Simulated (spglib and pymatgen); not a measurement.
Space group P4/mbm (No. 127); a = 6.689 Å, b = 6.689 Å, c = 5.963 Å, α = 90.00°, β = 90.00°, γ = 90.00°

```csv
atom,site,symmetry,x,y,z
Ba,2a,4/m..,0.0000,0.0000,0.0000
Gd,4h,m.2m,0.1755,0.3245,0.5000
Pt,2d,m.mm,0.0000,0.5000,0.0000
O,2b,4/m..,0.5000,0.5000,0.5000
O,8k,..m,0.3601,0.1399,0.2581
```

Q: Expand the sites to the full conventional cell.

A: 18 atoms, in fractional coordinates:

```json
[
 {"atom": "Ba", "x": "0.0000", "y": "0.0000", "z": "0.0000"},
 {"atom": "Ba", "x": "0.5000", "y": "0.5000", "z": "0.0000"},
 {"atom": "Gd", "x": "0.1755", "y": "0.3245", "z": "0.5000"},
 {"atom": "Gd", "x": "0.3245", "y": "0.8245", "z": "0.5000"},
 {"atom": "Gd", "x": "0.6755", "y": "0.1755", "z": "0.5000"},
 {"atom": "Gd", "x": "0.8245", "y": "0.6755", "z": "0.5000"},
 {"atom": "Pt", "x": "0.0000", "y": "0.5000", "z": "0.0000"},
 {"atom": "Pt", "x": "0.5000", "y": "0.0000", "z": "0.0000"},
 {"atom": "O", "x": "0.0000", "y": "0.0000", "z": "0.5000"},
 {"atom": "O", "x": "0.5000", "y": "0.5000", "z": "0.5000"},
 {"atom": "O", "x": "0.1399", "y": "0.6399", "z": "0.2581"},
 {"atom": "O", "x": "0.1399", "y": "0.6399", "z": "0.7419"},
 {"atom": "O", "x": "0.3601", "y": "0.1399", "z": "0.2581"},
 {"atom": "O", "x": "0.3601", "y": "0.1399", "z": "0.7419"},
 {"atom": "O", "x": "0.6399", "y": "0.8601", "z": "0.2581"},
 {"atom": "O", "x": "0.6399", "y": "0.8601", "z": "0.7419"},
 {"atom": "O", "x": "0.8601", "y": "0.3601", "z": "0.2581"},
 {"atom": "O", "x": "0.8601", "y": "0.3601", "z": "0.7419"}
]
```

Structure: Materials Project mp-19750, relaxed with DFT. Worked out with spglib and pymatgen to 0.01 Å.
